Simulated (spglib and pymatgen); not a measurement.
Simulated powder pattern, Cu Kα1, λ = 1.54056 Å (kinematic, ideal powder, no thermal factors, no anomalous dispersion; the 14 strongest lines at most, above 1 %, up to 2θ = 90°):

| 2θ (°) | I/Imax (%) |
|---|---|
| 28.65 | 14 |
| 34.22 | 100 |
| 34.43 | 49 |
| 37.11 | 12 |
| 40.97 | 63 |
| 47.55 | 14 |
| 51.52 | 14 |
| 54.56 | 25 |
| 56.46 | 14 |
| 59.33 | 21 |
| 65.05 | 12 |
| 67.83 | 12 |
| 70.31 | 24 |
| 84.84 | 7.1 |

Problem. Pick the candidate that matches the pattern.
A) La2Ni2I, P-6m2 (No. 187), a = b = 4.1222 Å, c = 8.8589 Å, α = β = 90.00°, γ = 120.00°
B) LaNiGe3, I4mm (No. 107), a = b = 4.4021 Å, c = 9.6821 Å, α = β = γ = 90.00°
C) La2CdNi2, Cmmm (No. 65), a = 4.0052 Å, b = 14.9336 Å, c = 3.8402 Å, α = β = γ = 90.00°
D) LaNiC2, Amm2 (No. 38), a = 3.9968 Å, b = 4.5388 Å, c = 6.1195 Å, α = β = γ = 90.00°

Solution. B, LaNiGe3, I4mm (No. 107), a = b = 4.4021 Å, c = 9.6821 Å, α = β = γ = 90.00°

Other candidates: La2CdNi2, DFT-relaxed, Materials Project mp-1207146; LaNiC2, DFT-relaxed, Materials Project mp-1018048; La2Ni2I, DFT-relaxed, Materials Project mp-1070264.

Coordinates from mp-1207245 of the Materials Project (computed, not measured). Analysis: spglib and pymatgen, 0.01 Å.
